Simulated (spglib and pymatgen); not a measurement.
Simulated powder pattern, Co Kα, λ = 1.79026 Å (kinematic, ideal powder, no thermal factors, no anomalous dispersion; the 14 strongest lines at most, above 1 %, up to 2θ = 90°):

| 2θ (°) | I/Imax (%) |
|---|---|
| 23.63 | 15 |
| 39.10 | 91 |
| 41.55 | 33 |
| 44.49 | 9.5 |
| 46.77 | 8.5 |
| 48.35 | 76 |
| 50.99 | 6.4 |
| 52.53 | 100 |
| 63.91 | 14 |
| 74.16 | 29 |
| 75.81 | 5.9 |
| 79.15 | 14 |
| 83.96 | 26 |
| 84.01 | 19 |

Task: Which structure gives this pattern?
(A) GdBRh3, Pm-3m (No. 221), a = b = c = 4.1965 Å, α = β = γ = 90.00°
(B) GdCoSi, P4/nmm, origin choice 1 (No. 129), a = b = 3.8886 Å, c = 7.0215 Å, α = β = γ = 90.00°
(C) Gd(CoGe)2, I4/mmm (No. 139), a = b = 3.9504 Å, c = 10.0919 Å, α = β = γ = 90.00°
(D) GdCo4B, P6/mmm (No. 191), a = b = 5.0475 Å, c = 6.7656 Å, α = β = 90.00°, γ = 120.00°

Result: D, GdCo4B, P6/mmm (No. 191), a = b = 5.0475 Å, c = 6.7656 Å, α = β = 90.00°, γ = 120.00°

Other candidates: GdCoSi, DFT-relaxed, Materials Project mp-1077133; GdBRh3, DFT-relaxed, Materials Project mp-19840; Gd(CoGe)2, DFT-relaxed, Materials Project mp-542988.

The structure is the DFT-relaxed one (GGA, GGA+U or r2SCAN) of Materials Project entry mp-13268. By spglib and pymatgen, symprec 0.01 Å.
